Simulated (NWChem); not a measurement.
|  | SMILES | formula | geometry optimised at |
|---|---|---|---|
| A | C[Si](O)(F)Cl | CH4ClFOSi | PBE0/def2-SVP |
| B | C1(N=CC=N1)=O | C3H2N2O | PBE0/def2-SVP |
| C | CO[SiH](F)Cl | CH4ClFOSi | PBE0/def2-SVP |
| D | N#C/C=N/C=O | C3H2N2O | PBE0/def2-SVP |

**Question.** Rank by solvation free energy in water, lowest first, as NWChem gives it at PBE0/def2-SVP with SMD on gas-phase geometries. Flexible species stand in one conformer each, which need not be the lowest.

**Answer.** B (-11.6 kcal/mol), D (-5.9 kcal/mol), A (-4.3 kcal/mol), C (-0.6 kcal/mol)
